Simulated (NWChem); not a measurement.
|  | SMILES | formula | geometry optimised at |
|---|---|---|---|
| A | [NH]=[Ti]([NH2])[F] | TiN2H3F | PBE0/def2-SVP |
| B | [CH3][In]([SH])[SH] | CH5InS2 | PBE0/def2-SVP |
| C | [OH][V]([OH])([F])=[S] | VH2SO2F | PBE0/def2-SVP |
| D | COB(O)P | CH6BO2P | PBE0/def2-SVP |

Q: Rank by dipole moment, lowest first, as NWChem gives it at LRC-wPBEh/def2-SVP; def2 core potentials past Kr. Flexible species stand in one conformer each, which need not be the lowest.

A: D (1.34 D), A (1.67 D), C (2.28 D), B (2.57 D)
